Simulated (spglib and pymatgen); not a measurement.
Space group Cmcm (No. 63); a = 4.4168 Å, b = 17.1125 Å, c = 11.6902 Å, α = β = γ = 90.00°

| atom | site | symmetry | x | y | z |
|---|---|---|---|---|---|
| Cs | 4c | m2m | 0.0000 | 0.2545 | 0.2500 |
| Er | 4a | 2/m.. | 0.0000 | 0.0000 | 0.0000 |
| Zn | 4c | m2m | 0.0000 | 0.5395 | 0.2500 |
| Te | 4c | m2m | 0.0000 | 0.0579 | 0.7500 |
| Te | 8f | m.. | 0.0000 | 0.6202 | 0.0557 |

**Question.** Describe the stacking of atomic layers parallel to (001) and the surface mesh of an ideal cut.

**Answer.** Surface mesh 4.417 Å × 8.837 Å, angle 104.5°, area 37.79 Å². The stacking repeats (up to a lateral shift) every 11.690 Å. Layers (atoms within 0.1 Å grouped), per mesh:

```json
[
 {"layer": "1", "height (Å)": "0.00", "atoms": "Te", "gap to next (Å)": "0.65"},
 {"layer": "2", "height (Å)": "0.65", "atoms": "Er", "gap to next (Å)": "0.65"},
 {"layer": "3", "height (Å)": "1.30", "atoms": "Te", "gap to next (Å)": "2.27"},
 {"layer": "4", "height (Å)": "3.57", "atoms": "Cs Te Zn", "gap to next (Å)": "2.27"},
 {"layer": "5", "height (Å)": "5.85", "atoms": "Te", "gap to next (Å)": "0.65"},
 {"layer": "6", "height (Å)": "6.50", "atoms": "Er", "gap to next (Å)": "0.65"},
 {"layer": "7", "height (Å)": "7.15", "atoms": "Te", "gap to next (Å)": "2.27"},
 {"layer": "8", "height (Å)": "9.42", "atoms": "Cs Te Zn", "gap to next (Å)": "2.27"}
]
```

Structure: Materials Project mp-569107, relaxed with DFT. (spglib and pymatgen; tolerance 0.01 Å.)
